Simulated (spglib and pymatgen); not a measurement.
Ga2HgTe4 structure problem

```cif
data_Ga4Hg2Te8
_chemical_formula_sum 'Ga4 Hg2 Te8'
_space_group_name_H-M_alt 'I-42m'
_space_group_IT_number 121
_space_group_name_Hall 'I -4 2'
_cell_length_a 5.99589
_cell_length_b 5.99589
_cell_length_c 12.61906
_cell_angle_alpha 90.000
_cell_angle_beta 90.000
_cell_angle_gamma 90.000
loop_
_atom_site_label
_atom_site_type_symbol
_atom_site_symmetry_multiplicity
_atom_site_Wyckoff_symbol
_atom_site_fract_x
_atom_site_fract_y
_atom_site_fract_z
_atom_site_occupancy
Ga1 Ga 4 d 0.00000 0.50000 0.25000 1
Hg1 Hg 2 a 0.00000 0.00000 0.00000 1
Te1 Te 8 i 0.22161 0.22161 0.37597 1
```

**Question.** List the strongest reflections for Cu Kα radiation (λ = 1.54184 Å).

**Answer.** Simulated powder pattern, Cu Kα, λ = 1.54184 Å (kinematic, ideal powder, no thermal factors, no anomalous dispersion; the 30 strongest lines at most, above 1 %, up to 2θ = 90°):

```json
[
 {"2θ (°)": "16.37", "d (Å)": "5.416", "I/Imax (%)": "14", "hkl": "(101)"},
 {"2θ (°)": "25.31", "d (Å)": "3.519", "I/Imax (%)": "100", "hkl": "(112)"},
 {"2θ (°)": "25.87", "d (Å)": "3.443", "I/Imax (%)": "18", "hkl": "(103)"},
 {"2θ (°)": "34.19", "d (Å)": "2.623", "I/Imax (%)": "21", "hkl": "(211)"},
 {"2θ (°)": "38.71", "d (Å)": "2.326", "I/Imax (%)": "6.6", "hkl": "(105)"},
 {"2θ (°)": "39.87", "d (Å)": "2.261", "I/Imax (%)": "6.2", "hkl": "(213)"},
 {"2θ (°)": "41.56", "d (Å)": "2.173", "I/Imax (%)": "50", "hkl": "(204)"},
 {"2θ (°)": "42.65", "d (Å)": "2.120", "I/Imax (%)": "22", "hkl": "(220)"},
 {"2θ (°)": "45.98", "d (Å)": "1.974", "I/Imax (%)": "8.3", "hkl": "(301)"},
 {"2θ (°)": "48.31", "d (Å)": "1.884", "I/Imax (%)": "17", "hkl": "(116)"},
 {"2θ (°)": "49.60", "d (Å)": "1.838", "I/Imax (%)": "3.1", "hkl": "(215)"},
 {"2θ (°)": "50.24", "d (Å)": "1.816", "I/Imax (%)": "26", "hkl": "(312)"},
 {"2θ (°)": "58.51", "d (Å)": "1.577", "I/Imax (%)": "4.9", "hkl": "(008)"},
 {"2θ (°)": "59.80", "d (Å)": "1.546", "I/Imax (%)": "7.6", "hkl": "(323)"},
 {"2θ (°)": "61.90", "d (Å)": "1.499", "I/Imax (%)": "6.1", "hkl": "(400)"},
 {"2θ (°)": "62.04", "d (Å)": "1.496", "I/Imax (%)": "3.9", "hkl": "(217)"},
 {"2θ (°)": "64.50", "d (Å)": "1.445", "I/Imax (%)": "3.1", "hkl": "(411)"},
 {"2θ (°)": "66.38", "d (Å)": "1.408", "I/Imax (%)": "11", "hkl": "(316)"},
 {"2θ (°)": "67.44", "d (Å)": "1.389", "I/Imax (%)": "5.5", "hkl": "(325)"},
 {"2θ (°)": "67.98", "d (Å)": "1.379", "I/Imax (%)": "4.5", "hkl": "(332)"},
 {"2θ (°)": "68.24", "d (Å)": "1.374", "I/Imax (%)": "4.0", "hkl": "(413)"},
 {"2θ (°)": "75.06", "d (Å)": "1.265", "I/Imax (%)": "8.1", "hkl": "(228)"},
 {"2θ (°)": "75.44", "d (Å)": "1.260", "I/Imax (%)": "2.9", "hkl": "(415)"},
 {"2θ (°)": "77.33", "d (Å)": "1.234", "I/Imax (%)": "12", "hkl": "(424)"},
 {"2θ (°)": "79.20", "d (Å)": "1.209", "I/Imax (%)": "4.0", "hkl": "(1 1 10)"},
 {"2θ (°)": "80.45", "d (Å)": "1.194", "I/Imax (%)": "3.5", "hkl": "(431)+(501)"},
 {"2θ (°)": "82.17", "d (Å)": "1.173", "I/Imax (%)": "2.6", "hkl": "(336)"},
 {"2θ (°)": "83.66", "d (Å)": "1.156", "I/Imax (%)": "4.3", "hkl": "(512)"},
 {"2θ (°)": "83.90", "d (Å)": "1.153", "I/Imax (%)": "3.2", "hkl": "(503)+(433)"},
 {"2θ (°)": "88.07", "d (Å)": "1.109", "I/Imax (%)": "4.0", "hkl": "(521)"}
]
```

Coordinates from mp-1224839 of the Materials Project (computed, not measured). Analysis: spglib and pymatgen, 0.01 Å.
